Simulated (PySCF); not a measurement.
Gas-phase reaction: 3 N + Si₂C ⇌ 2 SiN + CN

Energies from PySCF, thermal terms from the rigid-rotor harmonic-oscillator model, ideal gas at 1 bar. 'Table' is the NASA 1993 thermochemical table (part measured, part estimated). After a fit of one offset per element over all species, the range-separated, M06-2X, PBE0/def2-QZVP and CCSD(T)/def2-TZVPP enthalpies, where run, lie to one side of the table for SiN (+118 kJ/mol), CN (+32 kJ/mol): a fault of the table's entry, another state or a shared error of the levels is possible; this was not checked at source. † marks an energy on the PBE0/def2-TZVP geometry and frequencies. Open shells (unrestricted): N (multiplicity 4), SiN (multiplicity 2), CN (multiplicity 2); the rest are closed-shell singlets. For this reaction the table lies outside the span of B3LYP, M06-2X, PBE0, r2SCAN, ωB97M-V, ωB97X-V in their largest bases here; which side is off was not settled. The table's entry may be an old estimate for Si₂C, SiN, CN (not checked at source).

PBE0/def2-QZVP† gives ΔH°(298 K) = -549.0 kJ.

Question: What does ωB97M-V/def2-TZVP† give, and where does the table lie?

Answer: ωB97M-V/def2-TZVP†: -537.1 kJ. Table: -768.5 kJ.
